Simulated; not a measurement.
**Stack of 2H-ZrBr2 under alpha-Ga2S3 ferroelectric layer, upper layer turned by 180° in a perpendicular field**

What dipole does a perpendicular field induce in the stack of 2H-ZrBr2 under alpha-Ga2S3 ferroelectric layer, upper layer turned by 180°, and does the gap follow? A positive field points along +c.

Program: an electronic-structure code. Level of theory: plane-wave DFT, PBE-D3(BJ), built-in PAW. Results are calculated unless marked as measured.

Most raw output is cut from this account.

**1. The structure**

The cell holds 8 atoms: 2 Br, 1 Zr, 3 S and 2 Ga. Cell: a = 3.724 Å, b = 3.724 Å, c = 57.046 Å, α = 90.0°, β = 90.0°, γ = 120.0°. Regions: layer 1: 2H-ZrBr2, 3 atoms (2 Br and 1 Zr); layer 2: alpha-Ga2S3 ferroelectric layer, 5 atoms (3 S and 2 Ga). Vacuum lies along c.

**2. Relaxation**

The starting cell is a guess, so the in-plane lattice and the atoms are relaxed first, with the slab cut off from its images along the normal.

Contents of input.yaml:

```yaml
crystal:
  lattice:
    - [3.72415, 0.0, 0.0]
    - [-1.862075, 3.2252085075, 0.0]
    - [0.0, 0.0, 57.0458245375]
  atoms:
    - { symbol: Br, position: [0.3333333333, 0.6666666667, 0.3856548692] }
    - { symbol: Zr, position: [0.0, 0.0, 0.4184490227] }
    - { symbol: Br, position: [0.3333333333, 0.6666666667, 0.4512431762] }
    - { symbol: S, position: [0.3333333333, 0.6666666667, 0.5055854532] }
    - { symbol: Ga, position: [0.0, 0.0, 0.5253503462] }
    - { symbol: S, position: [0.0, 0.0, 0.5651429168] }
    - { symbol: Ga, position: [0.6666666667, 0.3333333333, 0.5924329224] }
    - { symbol: S, position: [0.3333333333, 0.6666666667, 0.6143451308] }
  periodic: [true, true, false]
kpoints:
  mp_grid: { grid: [12, 12, 1] }
hamiltonian:
  xc: pbe
  dispersion: d3bj
scf:
  occupations: { method: fermi_dirac, width: 0.05 }
  convergence: { dr2_threshold: 1.0e-09 }
relax:
  f_tol: 0.004
  max_steps: 90
  cell: {}
output:
  write_potential: true
  write_density: true
  volumetric_format: npy
```

Command:

```console
dft run input.yaml --threads 4 --pin off --max-ram 6144MiB --backend cpu --events-out ev --progress --plain --runs-dir out
```

The job ended after 6.2 min (4 threads of Intel Xeon at 2.50GHz (Skylake/Cascade Lake), shared host; peak memory 1.3 GiB; 23 min of CPU time).

Relaxation path:

| step | energy less that of the first step (eV) | largest force component (eV/Å) | volume (Å³) |
| --- | --- | --- | --- |
| 1 | 0.0000 | 1.3371 | 685.19 |
| 2 | -0.5216 | 0.5277 | 658.90 |
| 3 | -0.6390 | 0.1601 | 640.88 |
| 4 | -0.6535 | 0.0711 | 626.89 |
| 5 | -0.6531 | 0.1027 | 626.29 |
| 6 | -0.6551 | 0.0144 | 628.46 |
| 7 | -0.6563 | 0.0295 | 629.73 |
| 8 | -0.6565 | 0.0073 | 630.10 |
| 9 | -0.6565 | 0.0017 | 630.06 |
| 10* | -0.6542 | 0.0017 | 630.06 |

Relaxation steps marked * repeat the geometry before them on a plane-wave basis chosen anew for their cell, so energy and pressure can jump there. Relaxation step 5 was tried and not accepted.

The run keeps the 6 symmetry operations that it works with, so distortions that break them were not tested.

```
cell as run  before  after  change
      a (Å)   3.724  3.571  -4.1 %
      b (Å)   3.724  3.571  -4.1 %
```

The atoms that moved most (Å, along periodic axes as changes of fractional coordinates times the final cell, across vacuum about the mean position):

```
atom     dx     dy      dz  length
 Br3  0.000  0.000  -0.306   0.306
  S4  0.000  0.000   0.256   0.256
 Zr2  0.000  0.000  -0.245   0.245
 Ga5  0.000  0.000   0.204   0.204
 Br1  0.000  0.000  -0.189   0.189
  S6  0.000  0.000   0.134   0.134
 Ga7  0.000  0.000   0.119   0.119
  S8  0.000  0.000   0.028   0.028
```

This step gave:

```
energy at zero smearing : -20031.4993 eV
```

The lattice constant a goes from 3.724 to 3.571 Å.

**3. Atoms held, field 0, start network**

A sawtooth potential applies the field, turning back in the middle of the vacuum. With the dipole correction the typed value is the field outside the slab. The induced dipole is small, so the SCF threshold is tight.

The cell differs from the one that the last finished run ended in (c 57.046 → 31.263 Å).

Contents of input.yaml:

```yaml
crystal:
  lattice:
    - [3.5711864782, 0.0, 0.0]
    - [-1.7855932391, 3.0927382118, 0.0]
    - [0.0, 0.0, 31.2626437166]
  atoms:
    - { symbol: Br, position: [0.3333333333, 0.6666666667, 0.2878835226] }
    - { symbol: Zr, position: [0.0, 0.0, 0.3459279856] }
    - { symbol: Br, position: [0.3333333333, 0.6666666667, 0.4038385689] }
    - { symbol: S, position: [0.3333333333, 0.6666666667, 0.5209607186] }
    - { symbol: Ga, position: [0.0, 0.0, 0.5553732158] }
    - { symbol: S, position: [0.0, 0.0, 0.6257568546] }
    - { symbol: Ga, position: [0.6666666667, 0.3333333333, 0.6750485793] }
    - { symbol: S, position: [0.3333333333, 0.6666666667, 0.7121164774] }
kpoints:
  mp_grid: { grid: [12, 12, 1] }
  band_path:
    path: [[0, 0, 0], [0.5, 0, 0], [0.33333333, 0.33333333, 0], [0, 0, 0]]
    npoints: 16
hamiltonian:
  xc: pbe
  dispersion: d3bj
scf:
  occupations: { method: fermi_dirac, width: 0.02585 }
  convergence: { dr2_threshold: 1.0e-10 }
efield:
  axis: 3
  dipole_correction: true
  ramp_position: 0.97
  ramp_width: 0.06
  amplitude: 0
output:
  dos: { projected: true, e_range: [-6, 5] }
  write_potential: true
  write_density: true
  volumetric_format: npy
  elf: true
```

The job ended after 38 s (4 threads; peak memory 1 GiB).

Numbers from this step:

| Property | Result |
| --- | --- |
| dipole along the normal | -0.09320 e·Å |
| gap along the path | 0.2857 eV |
| smallest direct gap along the path | 0.8716 eV |
| step between the vacuum levels | 1.527 eV |
| ionisation energy, upper face | 5.225 eV |
| electron affinity, upper face | 4.940 eV |
| ionisation energy, lower face | 3.698 eV |
| gap, the smaller of path and mesh | 0.2857 eV |

Running mean over a fixed 2.7 Å (it still follows the layers) of the planar mean; the ramp of the sawtooth is left out. Electron's electrostatic potential energy less the Fermi level against z:

| z (Å) | electron's electrostatic potential energy less the Fermi level (eV) |
| --- | --- |
| 4 | 3.56 |
| 5 | 3.56 |
| 6 | 3.53 |
| 7 | 2.76 |
| 8 | -2.21 |
| 9 | -5.91 |
| 10 | -10.3 |
| 11 | -8.99 |
| 12 | -9.46 |
| 13 | -4.46 |
| 14 | -0.456 |
| 15 | -0.0457 |
| 16 | -4.43 |
| 17 | -6.61 |
| 18 | -4.61 |
| 19 | -3.43 |
| 20 | -4.59 |
| 21 | -6.08 |
| 22 | -4.73 |
| 23 | -0.790 |
| 24 | 3.63 |
| 25 | 5.02 |
| 26 | 5.09 |
| 27 | 5.09 |
| 28 | 5.09 |

The density of states has structure finer than the step of the table below, so its rows give means over 0.25 eV, whole bins alone (the curve runs from -6 to 2.13 eV). Peaks (eV: height): -5.940: 14.7, -5.720: 14.1, -4.700: 12.0, -4.130: 15.6, 0.840: 12.2, 1.530: 12.8, 1.610: 11.8.

Density of states against energy, zero at the Fermi level of the run, which the smearing sets inside the gap; means over each step:

```csv
energy (eV),density of states (states/eV a cell)
-5.75,7.54
-5.50,5.17
-5.25,6.22
-5.00,6.15
-4.75,9.42
-4.50,6.68
-4.25,7.95
-4.00,8.35
-3.75,4.27
-3.50,2.85
-3.25,2.25
-3.00,2.44
-2.75,3.79
-2.50,2.66
-2.25,4.11
-2.00,3.48
-1.75,1.58
-1.50,0
-1.25,0.275
-1.00,2.98
-0.75,3.40
-0.50,0.776
-0.25,0.394
0.00,1.2e-4
0.25,0.655
0.50,1.40
0.75,4.59
1.00,4.99
1.25,4.73
1.50,6.31
1.75,5.40
2.00,8.40
```

Projected DOS per atom over height of the atomic layer and energy from the Fermi level. Layers: Br Zr Br S Ga S Ga S from below.

Values in states/eV, 22 rows by 8 columns, each cell a mean:
```
0.51 4.12 0.49 0.22 0.50 0.25 0.45 0.26
0.30 3.57 0.30 0.44 0.79 0.38 0.34 0.20
0.17 1.41 0.15 0.59 0.86 0.33 0.34 0.28
0.17 1.21 0.16 0.61 0.98 0.31 0.73 0.45
0.01 0.05 0.01 0.26 0.43 0.10 0.34 0.21
0.00 0.00 0.00 0.05 0.08 0.02 0.09 0.05
0.01 0.30 0.01 0.00 0.00 0.00 0.00 0.00
0.10 1.62 0.10 0.00 0.00 0.00 0.00 0.00
0.14 2.67 0.14 0.00 0.00 0.00 0.00 0.00
0.00 0.04 0.00 0.00 0.00 0.00 0.00 0.00
0.00 0.00 0.00 0.03 0.01 0.70 0.03 0.57
0.00 0.00 0.00 0.13 0.07 2.02 0.12 2.03
0.00 0.00 0.00 0.12 0.08 0.84 0.15 1.76
0.00 0.00 0.00 0.25 0.09 0.88 0.21 1.60
0.00 0.00 0.01 0.26 0.06 0.78 0.23 0.88
0.11 0.03 0.10 0.74 0.10 0.91 0.34 0.82
1.47 0.36 1.44 1.51 0.21 0.93 0.42 0.75
1.89 0.38 2.02 1.43 0.28 0.54 0.34 0.61
2.56 0.60 2.41 1.36 0.36 0.41 0.23 0.39
1.48 0.46 1.36 1.10 0.35 0.68 0.34 0.48
1.22 0.32 1.04 1.19 0.44 0.59 0.30 0.45
1.83 0.67 1.85 1.26 0.63 1.43 0.65 0.62
```
Columns: height of the atomic layer (Å) from 9 to 22.3 (not evenly spaced); rows upwards: energy from the Fermi level (eV) from -5.96 to 2.14.

Electronic bands along the path, in eV, zero at the Fermi level of the run, which the smearing sets inside the gap:

| point | band 32 | band 33 | band 34 | band 35 | band 36 | band 37 | band 38 | band 39 |
| --- | --- | --- | --- | --- | --- | --- | --- | --- |
| Γ | -1.95 | -1.82 | -1.82 | -0.64 | 0.23 | 1.03 | 1.03 | 1.58 |
| halfway | -3.10 | -2.63 | -1.73 | -0.92 | 0.86 | 1.08 | 1.53 | 1.57 |
| M | -3.75 | -2.59 | -1.95 | -1.17 | 0.15 | 0.54 | 1.49 | 2.03 |
| halfway | -4.11 | -3.06 | -2.20 | -0.69 | 0.78 | 1.19 | 2.00 | 2.17 |
| K | -4.14 | -3.66 | -2.15 | -0.14 | 0.76 | 1.54 | 1.66 | 1.93 |
| halfway | -2.88 | -2.58 | -2.29 | -0.84 | 0.88 | 1.33 | 1.77 | 1.91 |
| Γ | -1.95 | -1.82 | -1.82 | -0.64 | 0.23 | 1.03 | 1.03 | 1.58 |

ELF in the ca plane at fractional y = 1.000, with atoms of Zr and Ga and S within 0.2 Å of it. It is the smooth field of the valence electrons, not physical close to the nuclei.

Ten even steps from '0' (0.00) to '9' (0.87), each cell a mean:
```
11269668511100000000121001488447840000000000
33225885123321000012332222479999721122210000
77521331257764100145665322247897422466653200
98742222589987300368887531012332223589886420
99853333589987300378887531000111123689987420
88631211378876200257776431124665223578775310
55313662135542100023553222368999622344432100
22148887312110000001222112489789831011000000
01279239621000000000121111497116840000000000
```
Columns run along c (16.0 Å, from fractional 0.28 to 0.79 of the cell), rows up along a (3.6 Å). Atoms in or near the plane, at fractional coordinates: Zr at (0.35, 0.00), Ga at (0.56, 0.00), S at (0.63, 0.00).

Electrostatic potential energy in the ca plane at fractional y = 1.000, with atoms of Zr and Ga and S within 0.2 Å of it. With pseudopotentials it is smooth inside the atoms' cores, unlike the true potential.

Values in eV, 5 rows by 16 columns, each cell a mean:
```
  6   6   4 -10 -36 -14   4   5   5   3 -14 -19 -12 -29  -1   4
  6   5   2   0  -7  -1   1   5   5   2  -2  -2   3   0   0   0
  6   5  -1   1   2   1  -1   4   5   1  -1   3   5   4  -2  -2
  6   6   3  -2 -15  -3   2   5   5   3  -5  -7   0  -6   1   2
  6   6   5 -12 -39 -17   4   6   5   3 -17 -21 -17 -32  -3   4
```
Columns run along c (16.0 Å, from fractional 0.21 to 0.72 of the cell; values clipped at the 3rd and 97th percentile), rows up along a (3.6 Å). Atoms in or near the plane, at fractional coordinates: Zr at (0.35, 0.00), Ga at (0.56, 0.00), S at (0.63, 0.00).

Valence density in the ca plane at fractional y = 1.000, with atoms of Zr and Ga and S within 0.2 Å of it. It is the smooth field of the valence electrons, not physical close to the nuclei.

Ten steps, logarithmic in the rise over the least value, from '0' (0 e/Å³) to '9' (36 e/Å³), each cell a mean:
```
00000000013555310000000000002687322222210000
00000000012343210000000000001232111222210000
00000001111111111110000000011110000111100011
00000011110000011110000000111100000000001111
00000111110000011111000000111100000000001112
00000011110010011110000000111100000011001111
00000000001222100000000000011111111122110000
00000000012454310000000000001454212223210000
00000000014555410000000000002798322212210000
```
Columns run along c (16.0 Å, from fractional 0.21 to 0.72 of the cell), rows up along a (3.6 Å). Atoms in or near the plane, at fractional coordinates: Zr at (0.35, 0.00), Ga at (0.56, 0.00), S at (0.63, 0.00).

The gap is 0.29 eV, with the valence edge 5.23 eV and the conduction edge 4.94 eV under the upper vacuum level.

**4. Atoms held, field 0.1 V/Å**

input.yaml: that of step 3 with these lines changed.

```diff
@@ -28,7 +28,6 @@
   dipole_correction: true
-  ramp_position: 0.97
-  ramp_width: 0.06
-  amplitude: 0
+  ramp_position: 0.96
+  ramp_width: 0.0752
+  amplitude: 0.1
 output:
-  dos: { projected: true, e_range: [-6, 5] }
   write_potential: true
@@ -36,2 +35 @@
   volumetric_format: npy
-  elf: true
```

Wall time 42 s (4 threads); peak memory 0.9 GiB.

The dipole is -0.0133 e·Å, 0.0799 e·Å from its value without field, and the gap 0.468 eV.

**5. Atoms held, field -0.1 V/Å**

input.yaml: that of step 4 with these lines changed.

```diff
@@ -30,3 +30,3 @@
   ramp_width: 0.0752
-  amplitude: 0.1
+  amplitude: -0.1
 output:
```

Elapsed: 35 s, on 4 threads; peak memory 0.9 GiB.

The dipole is -0.176 e·Å, -0.0831 e·Å from its value without field, and the gap 0.151 eV.

**6. Response, atoms held**

This step: plane-wave DFT, PBE-D3(BJ), built-in PAW; response to a field along the normal, atoms held.

The dipoles give the slope, and the difference of two potentials shows where the field is screened.

Numbers from this step:

- equivalent conductor thickness p/(ε₀AE): 13.35 Å
- distance between the outer atoms: 13.26 Å

The dipole of the cell by applied field:

| applied field (V/Å) | dipole of the cell (e·Å) |
| --- | --- |
| -0.1000 | -0.176 |
| 0.0000 | -0.0932 |
| 0.1000 | -0.0133 |

Local field over the applied field, running mean. From the potentials at -0.1 and 0.1 V/Å; running mean over 2.8 Å. Table of local field over applied field by z:

| z (Å) | local field over applied field |
| --- | --- |
| 4.5 | 0.998 |
| 5.0 | 0.995 |
| 5.5 | 0.987 |
| 6.0 | 0.964 |
| 6.5 | 0.911 |
| 7.0 | 0.805 |
| 7.5 | 0.662 |
| 8.0 | 0.502 |
| 8.5 | 0.349 |
| 9.0 | 0.227 |
| 9.5 | 0.144 |
| 10.0 | 0.108 |
| 10.5 | 0.0979 |
| 11.0 | 0.0938 |
| 11.5 | 0.0907 |
| 12.0 | 0.0968 |
| 12.5 | 0.144 |
| 13.0 | 0.224 |
| 13.5 | 0.315 |
| 14.0 | 0.383 |
| 14.5 | 0.402 |
| 15.0 | 0.372 |
| 15.5 | 0.296 |
| 16.0 | 0.206 |
| 16.5 | 0.139 |
| 17.0 | 0.106 |
| 17.5 | 0.0946 |
| 18.0 | 0.0930 |
| 18.5 | 0.0863 |
| 19.0 | 0.0762 |
| 19.5 | 0.0702 |
| 20.0 | 0.0652 |
| 20.5 | 0.0594 |
| 21.0 | 0.0674 |
| 21.5 | 0.102 |
| 22.0 | 0.163 |
| 22.5 | 0.268 |
| 23.0 | 0.416 |
| 23.5 | 0.582 |
| 24.0 | 0.739 |
| 24.5 | 0.869 |
| 25.0 | 0.947 |
| 25.5 | 0.981 |
| 26.0 | 0.994 |
| 26.5 | 0.998 |
| 27.0 | 0.999 |

The induced electron density oscillates, so the rows of the table below give means over windows of 1 Å about each position, cut where the curve ends. Its maxima inside the range that stand out by 2 % of the span (Å: e/Å³ per V/Å): 8.0: 0.00353, 10.7: 6.0e-4, 11.7: 7.0e-4, 15.3: 0.00266, 18.4: 0.00107, 19.5: 8.7e-4, 21.3: 0.0011. Its minima: 9.8: -0.00101, 11.1: -5.9e-5, 13.6: -0.00261, 17.5: -0.00139, 19.0: 1.6e-4, 20.3: -0.00171, 23.2: -0.00365.

Electrons, planar mean, per unit field. Induced electron density against z; means over each step:

```csv
z (Å),induced electron density (e/Å³ per V/Å)
5,2.1e-5
6,1.6e-4
7,0.00109
8,0.00300
9,9.5e-4
10,-4.6e-4
11,2.7e-4
12,1.8e-4
13,-0.00138
14,-0.00151
15,0.00170
16,0.00132
17,-5.3e-4
18,1.8e-4
19,5.1e-4
20,-7.0e-4
21,5.3e-4
22,-5.4e-4
23,-0.00288
24,-0.00163
25,-2.4e-4
26,-2.4e-5
27,-2.9e-6
```

The smaller of the gaps on the path and on the k-mesh, counted as 0 under 0.03 eV. The gap by applied field:

```csv
applied field (V/Å),gap (eV)
-0.1000,0.151
0.0000,0.286
0.1000,0.468
```

By hand: between -0.1 and 0.1 V/Å the dipole changes by 0.1630 e·Å, a slope of 0.8151 e·Å²/V. A perfect conductor of thickness t has p = ε₀AEt, so t = 180.95 × 0.8151 / 11.045 = 13.35 Å (e/ε₀ = 180.95 V·Å, A in Å²).

The induced dipole is that of a conductor 13.35 Å thick.

**7. What came out**

```yaml
gap_without_field: 0.286 eV
ionisation_energy_upper_face: 5.23 eV
electron_affinity_upper_face: 4.94 eV
step_between_the_vacuum_levels: 1.53 eV
equivalent_conductor_thickness_atoms_held: 13.4 Å
```

The induced dipole equals that of a perfect conductor 13.35 Å thick, while the outer atoms lie 13.26 Å apart; an out-of-plane ε follows only once a thickness t is chosen, by 1 − 1/ε = 13.35 Å / t. The two faces differ: the vacuum level above lies 1.53 eV higher than the one below. The gap goes from 0.29 eV to 0.15 eV at -0.1 V/Å. With the field reversed the gap is 0.47 eV at 0.1 V/Å. Semilocal functionals give gaps that are too small, and excitons are not included. Spin-orbit coupling is left out.

[Logs are printed without paths, hosts, clocks, repeated set-up lines and the standing remarks that a program may print on its own settings, such as how far it seeks lower states.]

[Hosts, paths, dates, database ids (printed as entryN), source tags and the programs' standing remarks are cut or masked in the printed files.]

[Maps of the electrostatic potential energy from the program leave out the sawtooth potential of an applied field or a dipole correction, so their vacuum need not be flat; planar profiles and work functions include it.]

[The density of states shown here was stored with 400 of the rows of the run's finer table, so its peaks can read low, often by over a quarter, or be missed, and its means over a window can be off by a tenth or more.]
